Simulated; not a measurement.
Species: HBr₂Ge, SMILES `[GeH]([Br])[Br]` (charge 0, multiplicity 2), formula HBr₂Ge.

Question: How many basis functions does frozen-core CCSD(T)/cc-pVTZ // B3LYP-D3(BJ)/def2-SVP use, how many core orbitals are frozen, and how many electrons are correlated?

Answer: 143 basis functions and 27 frozen orbitals, which leaves 49 correlated electrons (filled d shells below the valence shell are correlated). Core time is of the order of minutes.
